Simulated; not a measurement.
This concerns the energy of one form of C over another. The value is E(A) − E(B), in meV per atom.

A: C (I4₁32), 4 atoms in the cell; this is a structure built by hand that this text hasn't matched to a measured one, k-point mesh 12×12×12 on the run's own vectors.
```yaml
crystal:
  lattice:
    - [-2.05524, 2.05524, 2.05524]
    - [2.05524, -2.05524, 2.05524]
    - [2.05524, 2.05524, -2.05524]
  atoms:
    - { symbol: C, position: [0.50000, 0.00000, 0.25000] }
    - { symbol: C, position: [0.25000, 0.25000, 0.25000] }
    - { symbol: C, position: [0.00000, 0.25000, 0.50000] }
    - { symbol: C, position: [0.25000, 0.50000, 0.00000] }
```

B: C (graphite, P6₃/mmc), 4 atoms in the cell, k-point mesh 18×18×6 on the run's own vectors.
```
C
1.0
    2.46499     0.00000     0.00000
   -1.23250     2.13474     0.00000
    0.00000     0.00000     6.74191
C
4
Direct
  0.00000   0.00000   0.25000
  0.00000   0.00000   0.75000
  0.33333   0.66667   0.25000
  0.66667   0.33333   0.75000
```

Computed with an electronic-structure code (plane waves, PAW), the program's default PAW set, cutoff 420 eV, 500 eV for r2SCAN. The structures are at rest with PBE+D3(BJ); other levels are single points on them. Neutral cells; Fermi-Dirac smearing of at most 0.05 eV in the solids, energies taken to zero width. The lattices are those relaxed with PBE+D3(BJ), so at other levels the solids can be strained, which adds to the spread. A dispersion term (D3(BJ), or D4 for r2SCAN) was computed beside these levels and is taken off wherever the name lacks it. No zero-point or thermal terms. No phonons were computed, so the higher form may be unstable once its symmetry is let go.

**Question.** Give the value at the level PBE.

**Answer.** 1293 meV/atom for A less B, so C (graphite, P6₃/mmc) (B) lies lower.

**Question.** List the value at the remaining levels and say how far they part.

**Answer.** 
```
Level       value (meV/atom)  less PBE
----------  ----------------  --------
PBE+D3(BJ)              1281       -12
r2SCAN+D4               1384        91
```

The levels span 103 meV/atom, from PBE+D3(BJ) (1281) to r2SCAN+D4 (1384).

The program is a quantum-chemistry and plane-wave code.
